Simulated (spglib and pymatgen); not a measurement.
Sr₂LiGe₃ structure problem

This cell was written in a non-standard basis with a shifted origin.

```yaml
crystal:
  lattice:
    - [-4.37026, 0.00000, 9.20842]
    - [0.00000, -7.58686, 9.20842]
    - [8.74051, 0.00000, 0.00000]
  atoms:
    - { symbol: Ge, position: [0.07064, 0.01944, 0.11471] }
    - { symbol: Ge, position: [0.73796, 0.35212, 0.45131] }
    - { symbol: Ge, position: [0.07064, 0.51944, 0.86765] }
    - { symbol: Ge, position: [0.23182, 0.85246, 0.94677] }
    - { symbol: Ge, position: [0.23182, 0.35246, 0.19677] }
    - { symbol: Ge, position: [0.72636, 0.35212, 0.94257] }
    - { symbol: Ge, position: [0.56518, 0.01910, 0.86345] }
    - { symbol: Ge, position: [0.05904, 0.01944, 0.61185] }
    - { symbol: Ge, position: [0.56518, 0.51910, 0.61345] }
    - { symbol: Ge, position: [0.72636, 0.85212, 0.69551] }
    - { symbol: Ge, position: [0.05904, 0.51944, 0.35891] }
    - { symbol: Ge, position: [0.73796, 0.85212, 0.19837] }
    - { symbol: Li, position: [0.23240, 0.35188, 0.69706] }
    - { symbol: Li, position: [0.56460, 0.51968, 0.11316] }
    - { symbol: Li, position: [0.23240, 0.85188, 0.44706] }
    - { symbol: Li, position: [0.56460, 0.01968, 0.36316] }
    - { symbol: Sr, position: [0.65412, 0.68578, 0.90792] }
    - { symbol: Sr, position: [0.14288, 0.18578, 0.90230] }
    - { symbol: Sr, position: [0.65078, 0.18578, 0.15625] }
    - { symbol: Sr, position: [0.65412, 0.18578, 0.65792] }
    - { symbol: Sr, position: [0.14288, 0.68578, 0.15230] }
    - { symbol: Sr, position: [0.65078, 0.68578, 0.40625] }
    - { symbol: Sr, position: [0.14622, 0.18578, 0.40397] }
    - { symbol: Sr, position: [0.14622, 0.68578, 0.65397] }
```

Question: What is the symmetry of this crystal? Give space group, standard cell and sites.

Answer: Orthorhombic, point group mmm, Pearson symbol oF96; the primitive cell holds 24 atoms. Sites, in one of the equivalent choices of origin:

Space group Fddd, origin choice 1 (No. 70); a = 8.741 Å, b = 15.174 Å, c = 18.417 Å, α = 90.00°, β = 90.00°, γ = 90.00°

```csv
atom,site,symmetry,x,y,z
Li,16f,.2.,0.0000,0.1669,0.0000
Sr,16g,..2,0.0000,0.0000,0.3778
Sr,16g,..2,0.0000,0.0000,0.1239
Ge,32h,1,0.2515,0.0832,0.0029
Ge,16f,.2.,0.0000,0.3333,0.0000
```

Structure: Materials Project mp-1191880, relaxed with DFT. By spglib and pymatgen, symprec 0.01 Å.
